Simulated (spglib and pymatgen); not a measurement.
# ScCl: a form to analyse

A powder of ScCl is trigonal.

Simulated powder pattern, Ag Kα, λ = 0.560885 Å (kinematic, ideal powder, no thermal factors, no anomalous dispersion; the 18 strongest lines at most, above 1 %, up to 2θ = 30°):

```csv
2θ (°),I/Imax (%)
3.24,57
6.49,28
10.69,7.3
10.85,15
11.94,100
13.07,11
15.20,42
15.99,14
16.27,8.7
18.47,28
19.60,7.2
20.40,11
22.05,15
24.00,9.7
24.26,4.8
24.71,14
28.91,12
29.54,8.8
```

Question: Index the lines and give the lattice centring and cell parameters.

Answer: Centring R, a = 3.495 Å, b = 3.495 Å, c = 29.736 Å, α = 90.00°, β = 90.00°, γ = 120.00°. Lines: 3.24° (0003), 6.49° (0006), 10.69° (1 0 -1 1), 10.85° (0 1 -1 2), 11.94° (0 1 -1 5), 13.07° (1 0 -1 7), 15.20° (1 0 -1 10), 15.99° (0 1 -1 11), 16.27° (0 0 0 15), 18.47° (1 1 -2 0), 19.60° (1 1 -2 6), 20.40° (1 0 -1 16), 22.05° (2 0 -2 5), 24.00° (0 2 -2 10), 24.26° (0 1 -1 20), 24.71° (1 1 -2 15), 28.91° (1 2 -3 5), 29.54° (1 1 -2 21). The structure behind the pattern has space group R-3m, hexagonal axes (No. 166); the lines alone need not fix it.

Structure: Materials Project mp-27507, relaxed with DFT. By spglib and pymatgen, symprec 0.01 Å.
